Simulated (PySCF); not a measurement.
Gas-phase reaction: GaH3.NH3 + GaHCl2 + GaH = GaCl2NH2 + 2 GaH3

Energies from PySCF (xtb for GFN2), thermal terms from the rigid-rotor harmonic-oscillator model, ideal gas at 1 bar. † marks an energy on the PBE0/def2-TZVP geometry and frequencies; other levels use their own. MP2 and CCSD(T) freeze the core. All species are closed-shell singlets. Ga: all electrons, no relativistic terms. Adducts (GaH3.NH3) have no counterpoise correction, and HF, PBE, BLYP, B3LYP and PBE0 lack dispersion. GaH3.NH3, GaHCl2, GaH, GaCl2NH2, GaH3: computed as isolated molecules; such fragments, hydroxides, amides, oligomers or adducts are transient or little studied in the gas. MP2 isn't extrapolated to the basis-set limit. CCSD(T) isn't extrapolated to the basis-set limit. Warning, point group unlike the PBE0 one: GaCl2NH2 (GFN2-xTB, PBE/def2-SVP).

| level | ΔH°(298 K), kJ |
|---|---|
| CCSD(T)/def2-TZVPP† | ___ |
| GFN2-xTB | 72 |
| MP2/def2-SVP† | -30 |
| PBE/def2-SVP | ___ |
| r2SCAN/def2-TZVP† | -27 |

Q: What belongs in the gaps?

A: 
- CCSD(T)/def2-TZVPP†, ΔH°(298 K), kJ: -24
- PBE/def2-SVP, ΔH°(298 K), kJ: 2
